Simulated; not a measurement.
**Worked example: self-consistent single point of CsHS (P1, 12 atoms in the cell) in the unnamed code**

Method: PBE0, default PAW files made with PBE (plane waves; the unnamed code).

Input:

Input for the unnamed code:
```yaml
crystal:
  lattice:
    - [-4.154960, 4.154960, 4.581445]
    - [4.154960, -4.154960, 4.581445]
    - [4.154960, 4.154960, -4.581445]
  atoms:
    - { symbol: Cs, position: [0.232496, 0.753246, 0.496584] }
    - { symbol: Cs, position: [0.746647, 0.248743, 0.501735] }
    - { symbol: Cs, position: [0.277167, 0.270170, -0.000965] }
    - { symbol: Cs, position: [0.723932, 0.731038, 0.000824] }
    - { symbol: H, position: [0.099949, 0.243378, 0.336755] }
    - { symbol: H, position: [0.925279, 0.768742, 0.671757] }
    - { symbol: H, position: [0.241487, 0.908349, 0.154582] }
    - { symbol: H, position: [0.762716, 0.087391, 0.847148] }
    - { symbol: S, position: [0.233802, 0.748466, 0.988154] }
    - { symbol: S, position: [0.762980, 0.258058, 0.006053] }
    - { symbol: S, position: [0.753593, 0.752274, 0.516581] }
    - { symbol: S, position: [0.239953, 0.230145, 0.480792] }
basis:
  ecutwfc: 420.0
kpoints:
  mp_grid: { grid: [2, 2, 2] }
hamiltonian:
  xc: pbe0
  pseudopotentials: { kind: paw }
scf:
  occupations: { method: fermi_dirac, width: 0.02 }
output:
  forces: true
  eigenvalues: true
  stress: true
```

The program printed (abridged):

```
WARN output.stress: scf.convergence.dr2_threshold = 1e-7 eV (the SCF's general default) is looser than the 1.2e-9 eV advised for a printed stress (1e-10 eV for …
WARN output.stress: scf.exx.energy_threshold = 1e-6 eV is looser than the 1.2e-7 eV advised for a stress under a hybrid functional (1e-8 eV for each atom of …
WARN dft: RAYON_NUM_THREADS=1 ignored (pool sized by the plan → 1); use --threads N
Pseudopotentials: kind: paw
Pseudopotential: Cs, paw, valence charge 9
Pseudopotential: H, paw, valence charge 1
Pseudopotential: S, paw, valence charge 6
Crystal: 12 atoms, lattice volume = 316.371 Å³
Basis set: ecut = 420 eV, 6211 PW (Γ), exchange–correlation on 100×100×100 points (8 copies of the dense FFT grid, shifted against one another)
Bands: 44, of which v1, the nominal top of the filled ones, is band 32 counted from 1 (31 counted from 0)
Symmetry: 1 space group operations
Space group: P1 (ITA 1), of the structure as read, at distance tolerance 6.8e-5 Å
k-points: 8
PAW frozen core: Cs, regenerated for the run's functional, and the local potential with it
PAW frozen core: S, regenerated for the run's functional, and the local potential with it
Initial density: superposition of atomic densities (neutral atoms: chi_scale 0, normalization atom), corrected by the library's trained network
Initial wavefunctions: pseudopotential atomic-orbital guess
Eigensolver: davidson
Functional: x = pbe(κ = 0.804, μ = 0.2195149727645171), c = pbe(β = 0.06672455060314922), warm-up for x = 0.75 pbe(κ = 0.804, μ = 0.2195149727645171) + 0.25 exact, c = pbe(β = 0.06672455060314922)
   [... inner SCF lines left out ...]
SCF 1 stopped early in 3 iterations: F = -26363.805688 eV  dr2 = 1.63e-4
Functional: x = 0.75 pbe(κ = 0.804, μ = 0.2195149727645171) + 0.25 exact, c = pbe(β = 0.06672455060314922)
Exchange kernel: α = 0.2500, full range, Wigner–Seitz truncation, v(0) = 6438.9810 eV·Å³, q-mesh 2×2×2, nearest image of the exchange supercell L = 14.90 Å, …
SCF 2 stopped early in 6 iterations: F = -26383.253551 eV  dr2 = 1.57e-6
hybrid outer 1: dexx = +1.668e-2 eV, tail = 2.60e-5 eV
Exchange kernel: α = 0.2500, full range, Wigner–Seitz truncation, v(0) = 6438.9810 eV·Å³, q-mesh 2×2×2, nearest image of the exchange supercell L = 14.90 Å, …
SCF 3 converged in 5 iterations: F = -26383.253821 eV  dr2 = 1.90e-9
hybrid outer 2: dexx = +9.153e-7 eV, tail = 1.42e-8 eV, Δε = 8.46e-4 eV (about 2.01e-5 eV left of the loop's levels), ΔF = 3.68e-3 eV/Å (tail 3.73e-4)
hybrid SCF converged: 2 outer / 11 inner (+3 warm-up), last move |dexx| = 9.15e-7 eV, tail = 1.42e-8 eV
Stability not checked (fock_operator)
Free energy (F): -26383.253821 eV
Frozen-core exchange: fock
Harris-Foulkes:  -26383.253821 eV  (|F-HF|=6.98e-10)
Internal energy: -26383.253821 eV  (E = F + TS)
E sigma→0 (E₀):  -26383.253821 eV
Fermi energy:    5.137140 eV
--- Per-component energies (eV) ---
  E_band       = -351.118102
  E_kinetic    = 1056.380863
  E_local      = -1495.610838  (includes V_loc(G=0)·N_el)
  E_nonlocal   = 240.521945
  E_hartree    = 482.871825
  E_xc         = -867.722566
  E_vxc        = -702.575364  (∫ρ·V_xc dr)
  E_exx        = -143.913647  (= α·E_x^exact, valence–valence)
  E_paw        = -22803.729679  (= ΣΔE_a)
  E_vpaw       = -127.745125  (= ΣTr[D̂ρ^β])
  E_aug_tail   = -0.004943  (compensation charges beyond the density's cutoff)
  E_ewald      = -2851.054206
  E_core_change = -0.992576  (= ΣΔE_core)
  E_smearing   = -0.000000  (= −TS)
  E_closure    = 0.000001  (closes the sum)
  Σ components = -26383.253821   (vs F -26383.253821, Δ=0.00e0)
--- Forces (eV/Å), atoms counted from 1 ---
  atom   1  Cs    -0.13039214     0.11539209     0.06008876
  atom   2  Cs    -0.00508285     0.01276423     0.00906499
  atom   3  Cs     0.08473345    -0.01484518    -0.03954609
  atom   4  Cs    -0.03407521    -0.05379182     0.05517071
  atom   5  H      0.10064331    -3.69662555     0.20542164
  atom   6  H      0.03798745     1.45366915     0.03607960
  atom   7  H      0.66226765    -0.02098089     0.00160339
  atom   8  H      0.44648169    -0.02624579     0.02128155
  atom   9  S     -0.70017166     0.05375124     0.05371689
  atom  10  S     -0.46897631     0.03787968    -0.11279405
  atom  11  S      0.05398547    -1.57850758    -0.10938674
  atom  12  S     -0.04742613     3.71752490    -0.18070237
  max |Σ_I F_I| component: 2.53e-5 eV/Å
--- Stress (GPa, compression-positive) ---
        0.515793      -0.065050      -0.011409
       -0.065050       3.747695      -0.044012
       -0.011409      -0.044012       0.374285
  P = ⅓ Tr σ = 1.5459 GPa (15.459 kbar)
  The stress holds the Pulay correction. Without it, at fixed plane waves, as pw.x and ABINIT print it: P = 1.5170 GPa
--- Band table (eV; the first three rows and the last of 8) ---
  k-point 0: bands = ["-19.6680", "-19.5671", "-19.5321", "-19.4749", "-10.5546", "-10.3074", "-10.0464", "-9.8808", "-5.9983", "-5.9625", "-5.9269", "-5.8820", "-5.8375", "-5.7837", "-5.3530", "-5.1477", "-5.1346", "-5.1053", "-4.9621", "-4.9521", [...]
  k-point 1: bands = ["-19.6139", "-19.5974", "-19.5302", "-19.5012", "-10.5683", "-10.3529", "-10.0859", "-9.9521", "-5.6962", "-5.6308", "-5.5884", "-5.5714", "-5.4903", "-5.4697", "-5.4558", "-5.3801", "-5.3628", "-5.3148", "-5.2243", "-5.1958", [...]
  k-point 2: bands = ["-19.6191", "-19.6140", "-19.5189", "-19.4897", "-10.5834", "-10.3593", "-10.0826", "-9.9255", "-5.8682", "-5.7913", "-5.6717", "-5.6261", "-5.5179", "-5.4556", "-5.4353", "-5.3517", "-5.3019", "-5.2385", "-5.0425", "-5.0299", [...]
  k-point 7: bands = ["-19.6399", "-19.5924", "-19.5481", "-19.4580", "-10.6436", "-10.4246", "-10.1557", "-9.8673", "-5.7682", "-5.7444", "-5.7030", "-5.6617", "-5.5546", "-5.4361", "-5.2113", "-5.1876", "-5.0800", "-5.0470", "-5.0057", "-4.9786", [...]
```

The run converged, with 14 iterations in all over 3 SCF loops.

The starting cell comes from a database of computed structures (which also holds hypothetical and non-ambient phases and stackings), without a prior relaxation at this level. Its atoms were displaced at random from the sites of space group no. 87. Forces in this geometry exceed 1 eV/Å. The unnamed code's pressure includes its estimate of the finite-basis (Pulay) stress.

Cost on one core of a shared machine: roughly 3 min.
